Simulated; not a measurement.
## How far to go with the k-point mesh: LiH (I4mm, 2 atoms in the cell)

```
CELL_PARAMETERS angstrom
      0.00000     2.05020     2.05020
      2.05020     0.00000     2.05020
      2.05020     2.05020     0.00000
ATOMIC_POSITIONS crystal
  Li 0.01219 0.01219 0.98781
  H  0.50000 0.50000 0.50000
```

Method of the run: PBE (plane waves, PAW).

Base settings: basis.ecutwfc = 420 eV; kpoints.mp_grid.grid = 10 10 10; hamiltonian.xc = pbe; hamiltonian.pseudopotentials = {kind: paw} (the program's default PAW files); scf.occupations.method = fermi_dirac; scf.occupations.width = 0.05 eV.

The second cell is the first with its lattice scaled by 0.98.

Only quantities that move along the ladder and can be compared are tabulated.

The count of work is k-points × plane waves × bands × iterations; it is no time. 

The starting cell has typed, rounded lattice constants, without a prior relaxation at this level. Its lattice was rescaled by up to half a per cent. One atom was moved a little off its site on purpose. The program's pressure includes its estimate of the finite-basis (Pulay) stress.

```tsv
kpoints.mp_grid.grid	free energy less the last step's (meV/atom)	energy of the compressed cell less the first (meV/atom)	pressure (GPa)	largest difference of a force vector from the last step's (eV/Å)	gap on the mesh (eV)	count of work / last
2 2 2	331.14	16.95	4.11	0.111	2.840	0.0020
3 3 3	-16.70	-5.13	-2.53	0.010	5.968	0.0030
4 4 4	5.97	-3.06	-1.93	0.006	3.023	0.0065
5 5 5	-0.18	-4.04	-2.21	0.000	3.986	0.0090
6 6 6	0.42	-3.99	-2.18	0.001	3.032	0.015
7 7 7	0.02	-4.03	-2.20	0.000	3.498	0.020
8 8 8	0.04	-4.03	-2.20	0.000	3.033	0.030
9 9 9	0.00	-4.04	-2.21	0.000	3.309	0.038
10 10 10	0.00	-4.05	-2.21	0.000	3.033	0.051
11 11 11	0.00	-4.05	-2.21	0.000	3.216	0.063
12 12 12	0.00	-4.05	-2.21	0.000	3.033	0.082
13 13 13	0.00	-4.06	-2.21	0.000	3.163	0.098
15 15 15	0.00	-4.05	-2.21	0.000	3.130	0.14
16 16 16	0.00	-4.05	-2.21	0.000	3.033	0.18
18 18 18	0.00	-4.05	-2.21	0.000	3.033	0.24
20 20 20	0.00	-4.05	-2.21	0.000	3.033	0.32
22 22 22	0.00	-4.05	-2.21	0.000	3.033	0.42
24 24 24	0.00	-4.05	-2.21	0.000	3.033	0.53
27 27 27	0.00	-4.05	-2.21	0.000	3.063	0.74
30 30 30	0.00	-4.05	-2.21	0.000	3.033	1.0
```

Coarsest kpoints.mp_grid.grid that holds the pressure within 0.5 GPa of the last step, with all finer ones: 3 3 3, at 0.0030 of the last step's count of work; the step before is off by 6.3 GPa.

Coarsest kpoints.mp_grid.grid that holds the forces within 0.02 eV/Å of the last step, with all finer ones: 3 3 3, at 0.0030 of the last step's count of work; the step before is off by 0.11 eV/Å.

The energy difference between the two cells stays within 1 meV/atom of the last step's from 4 4 4 on, the total only from 5 5 5 on: much of the error is common to both cells and cancels.

The gap on the mesh jumps up and down from mesh to mesh; it is no smooth measure of convergence.

Keys are those of the program.
